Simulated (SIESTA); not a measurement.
SIESTA 5.4.2, DFT, PBE, numerical atomic orbitals DZP, PseudoDojo PBE standard norm-conserving (rewritten from UPF to PSML): RbBe2BO3F2 (from the phase in space group 155, mp-7323) (Be2BO3F2Rb), 9 atoms. Basis and mesh were picked for this test and aren't claimed converged.

```
Item                                                             Result
--------------------------------  -------------------------------------
cell                              7.29, 7.29, 7.29 Å; 35.7, 35.7, 35.7°
task                                                                scf
k mesh                                                            6×6×6
PAO.BasisSize                                                       DZP
PAO.EnergyShift                                                 0.01 Ry
MeshCutoff                                                       300 Ry
ElectronicTemperature                                             300 K
MaxSCFIterations                                                    200
SCF.DM.Tolerance                                                 0.0001
PAO.Polarization.NonPerturbative                                   true
Diag.ParallelOverK                                                 true
SolutionMethod                                         diagon (default)
Diag.Algorithm                             Divide-and-Conquer (default)
SCF.H.Tolerance                                      0.001 eV (default)
k-points                                                            132
basis orbitals                                                       99
electrons                                                            52
real-space mesh                                                72×72×72
```

Settings of this run: SCF.Mixer.Method = linear, SCF.Mixer.Weight = 0.25, SCF.Mixer.History = 6, SCF.Mix = Hamiltonian, SCF.Mix.First = true; 2 ranks.

| iteration | FreeEng (eV) | dDmax | dHmax (eV) |
|---|---|---|---|
| 1 | -4271.682545 | 1.607578 | 7.346394 |
| 2 | -4274.681698 | 0.108257 | 4.748992 |
| 3 | -4275.310127 | 0.053120 | 3.034449 |
| 4 | -4275.454157 | 0.031391 | 1.949786 |
| 5 | -4275.494213 | 0.018895 | 1.265638 |
| 6 | -4275.507579 | 0.011502 | 0.830284 |
| 7 | -4275.512622 | 0.007039 | 0.550082 |
| 8 | -4275.514674 | 0.004311 | 0.367704 |
| 9 | -4275.515553 | 0.002830 | 0.247759 |
| 10 | -4275.515943 | 0.001897 | 0.168129 |
| 11 | -4275.516123 | 0.001277 | 0.114814 |
| 12 | -4275.516207 | 0.000863 | 0.078845 |
| 13 | -4275.516248 | 0.000620 | 0.054415 |
| 14 | -4275.516267 | 0.000470 | 0.037720 |
| 15 | -4275.516277 | 0.000354 | 0.026250 |
| 16 | -4275.516282 | 0.000266 | 0.018331 |
| 17 | -4275.516285 | 0.000199 | 0.012841 |
| 18 | -4275.516286 | 0.000149 | 0.009020 |
| 19 | -4275.516287 | 0.000111 | 0.006352 |
| 20 | -4275.516287 | 0.000083 | 0.004482 |
| 21 | -4275.516288 | 0.000062 | 0.003169 |
| 22 | -4275.516288 | 0.000046 | 0.002245 |
| 23 | -4275.516288 | 0.000034 | 0.001593 |
| 24 | -4275.516288 | 0.000025 | 0.001131 |
| 25 | -4275.516288 | 0.000019 | 0.000805 |

It converged after 25 SCF iterations.

### Question
The cycle is slow. Which setting should be changed?

### Answer
One answer among several that fit: SCF.Mixer.Method = Broyden (12 SCF iterations), all else kept. With more settings changed, the fewest of all runs of this system: SCF.Mixer.Method = Pulay, SCF.Mixer.Weight = 0.8, SCF.Mixer.Variant = stable (default) (8). The first change moves the result by: energy equal as printed, forces (largest component) 0.083 meV/Å, pressure 0.0012 GPa. Counts are of single runs.
